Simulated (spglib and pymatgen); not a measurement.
Space group Pm-3n (No. 223); a = 5.6692 Å, b = 5.6692 Å, c = 5.6692 Å, α = 90.00°, β = 90.00°, γ = 90.00°

```tsv
atom	site	symmetry	x	y	z
Na	2a	m-3.	0.0000	0.0000	0.0000
Pd	6c	-4m.2	0.0000	0.5000	0.2500
O	8e	.32	0.2500	0.2500	0.2500
```

Task: Which reflections appear in the electron diffraction pattern down [010]?

Result: one of each Friedel pair, out to 0.56 1/Å (kinematic intensities, thin crystal, no double diffraction; above 0.5 % of the strongest):

| hkl | g (1/Å) | d (Å) | I (%) |
|---|---|---|---|
| 101 | 0.249 | 4.009 | 7.5 |
| 1 0 -1 | 0.249 | 4.009 | 7.5 |
| 200 | 0.353 | 2.835 | 0.8 |
| 002 | 0.353 | 2.835 | 0.8 |
| 201 | 0.394 | 2.535 | 54 |
| 2 0 -1 | 0.394 | 2.535 | 54 |
| 102 | 0.394 | 2.535 | 54 |
| 1 0 -2 | 0.394 | 2.535 | 54 |
| 202 | 0.499 | 2.004 | 1.4 |
| 2 0 -2 | 0.499 | 2.004 | 1.4 |
| 301 | 0.558 | 1.793 | 4.2 |
| 3 0 -1 | 0.558 | 1.793 | 4.2 |
| 103 | 0.558 | 1.793 | 4.2 |
| 1 0 -3 | 0.558 | 1.793 | 4.2 |

Structure: Materials Project mp-13285, relaxed with DFT. Worked out with spglib and pymatgen to 0.01 Å.
